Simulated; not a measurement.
Runs on several systems. Level: DFT, PBE, plane waves, the program's default PAW files. Common settings: task = single point, hamiltonian.xc = pbe, kind of files = paw, output.forces = true, memory maximum (--max-ram) = 200GiB, accuracy = medium (default), basis.precision = auto (default), basis.xc_grid = 2 (default), scf.eigensolver.kind = auto (default), scf.mixing.algorithm = auto (default), scf.mixing.preconditioner = auto (default), scf.lower_state_search = light (default).

Machine: one whole node, AMD EPYC (Zen 5), 96 cores on 1 socket, no SMT, 12 L3 cache groups.

Wall times, medians of two to five repeats, each run alone on the node (launch to exit). Unless noted, each process is bound to its own block of adjacent cores. The times hold for this build (release build for x86-64 with AVX-512, one process with threads). Scratch files lie in a memory file system.

```csv
job,system,kpoints.mp_grid.grid,scf.occupations.method,scf.occupations.width,k-points after symmetry,bands at the start,electrons,on 8 cores,wall time,to run on 64 cores as
A,"diamond-structure Si, atoms displaced (Si216), 216 atoms",1×1×1,fixed,not set,1,648,864,8 threads,12 s,64 threads
B,"fcc Cu, atoms displaced, 4 atoms",10×10×10,fermi_dirac,0.1 eV,504,43,76,8 threads,3.1 s,64 threads
C,"diamond-structure Si, atoms displaced (Si64), 64 atoms",2×2×2,fixed,not set,8,192,256,8 threads,6.2 s,64 threads
D,"bcc W, 2 atoms",16×16×16,fermi_dirac,0.1 eV,165,18,28,8 threads,0.28 s,64 threads
```

Which of these jobs makes the best use of 64 cores, and which the worst? (Efficiency counted from 8 cores.)

Best first: B (43 %, 0.90 s), A (40 %, 3.7 s), C (34 %, 2.3 s), D (14 %, 0.26 s). Within 8 % of each other: B and A.

Keys are those of the program.
